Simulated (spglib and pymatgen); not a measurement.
This cell was written in a non-standard basis with a shifted origin.

```yaml
crystal:
  lattice:
    - [-2.14356, -6.98909, 2.76217]
    - [11.22074, 2.35353, 9.34851]
    - [-1.03317, 4.40805, 5.03752]
  atoms:
    - { symbol: Cs, position: [0.86112, 0.75168, 0.72158] }
    - { symbol: Cs, position: [0.36674, 0.91298, 0.13058] }
    - { symbol: Cs, position: [0.86112, 0.41298, 0.56028] }
    - { symbol: Cs, position: [0.36674, 0.25168, 0.29188] }
    - { symbol: Ga, position: [0.29697, 0.56020, 0.34275] }
    - { symbol: Ga, position: [0.93089, 0.10446, 0.50941] }
    - { symbol: Ga, position: [0.29697, 0.60446, 0.79849] }
    - { symbol: Ga, position: [0.93089, 0.06020, 0.05367] }
    - { symbol: Se, position: [0.40719, 0.41030, 0.69558] }
    - { symbol: Se, position: [0.10864, 0.15896, 0.78514] }
    - { symbol: Se, position: [0.82067, 0.25436, 0.15658] }
    - { symbol: Se, position: [0.56047, 0.65693, 0.23989] }
    - { symbol: Se, position: [0.11922, 0.65896, 0.41376] }
    - { symbol: Se, position: [0.10864, 0.00570, 0.43840] }
    - { symbol: Se, position: [0.66739, 0.15693, 0.96307] }
    - { symbol: Se, position: [0.40719, 0.75436, 0.85152] }
    - { symbol: Se, position: [0.56047, 0.50773, 0.88909] }
    - { symbol: Se, position: [0.82067, 0.91030, 0.00064] }
    - { symbol: Se, position: [0.66739, 0.00773, 0.61227] }
    - { symbol: Se, position: [0.11922, 0.50570, 0.06702] }
```

Q: What is the symmetry of this crystal? Give space group, standard cell and sites.

A: Monoclinic, point group 2/m, Pearson symbol mP20; the primitive cell holds 20 atoms. Sites, in one of the equivalent choices of origin:

Space group P2₁/c (No. 14); a = 7.815 Å, b = 13.152 Å, c = 6.773 Å, α = γ = 90.00°, β = 106.10°

| atom | site | symmetry | x | y | z |
|---|---|---|---|---|---|
| Cs | 4e | 1 | 0.2528 | 0.0806 | 0.2852 |
| Ga | 4e | 1 | 0.1830 | 0.7279 | 0.1445 |
| Se | 4e | 1 | 0.7067 | 0.0780 | 0.1525 |
| Se | 4e | 1 | 0.0053 | 0.8266 | 0.3143 |
| Se | 4e | 1 | 0.5535 | 0.3246 | 0.3616 |

Structure: Materials Project mp-510283, relaxed with DFT. Worked out with spglib and pymatgen to 0.01 Å.
